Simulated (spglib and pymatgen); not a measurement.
```
CELL_PARAMETERS angstrom
      0.00000     4.49583     4.49583
      4.49583     0.00000     4.49583
      4.49583     4.49583     0.00000
ATOMIC_POSITIONS crystal
  Rb 0.25000 0.25000 0.25000
  Rb 0.75000 0.75000 0.75000
  Al 0.00000 0.00000 0.00000
  In 0.50000 0.50000 0.50000
  F  0.20514 0.20514 0.79486
  F  0.79486 0.79486 0.20514
  F  0.79486 0.20514 0.20514
  F  0.20514 0.79486 0.79486
  F  0.20514 0.79486 0.20514
  F  0.79486 0.20514 0.79486
```

Give the reciprocal lattice vectors (with 2π) and the volume of the Brillouin zone.

rows in 1/Å:
```
-0.6988   0.6988   0.6988
 0.6988  -0.6988   0.6988
 0.6988   0.6988  -0.6988
```

Zone volume 1.365 Å⁻³.

Reduce the Γ-centred 6×6×6 Monkhorst–Pack mesh by symmetry and time reversal: how many points are left?

16 of 216.

Give a standard band path and its points in this reciprocal basis.

This is not unique; one that fits is the path of Hinuma et al. (seekpath, lattice type cF2): Γ–X, X–U, K–Γ, Γ–L, L–W, W–X.

```json
[
 {"point": "Γ", "k1": "0.0000", "k2": "0.0000", "k3": "0.0000"},
 {"point": "X", "k1": "0.5000", "k2": "0.0000", "k3": "0.5000"},
 {"point": "U", "k1": "0.6250", "k2": "0.2500", "k3": "0.6250"},
 {"point": "K", "k1": "0.3750", "k2": "0.3750", "k3": "0.7500"},
 {"point": "L", "k1": "0.5000", "k2": "0.5000", "k3": "0.5000"},
 {"point": "W", "k1": "0.5000", "k2": "0.2500", "k3": "0.7500"}
]
```

The structure is the DFT-relaxed one (GGA, GGA+U or r2SCAN) of Materials Project entry mp-1113775. By spglib and pymatgen, symprec 0.01 Å.
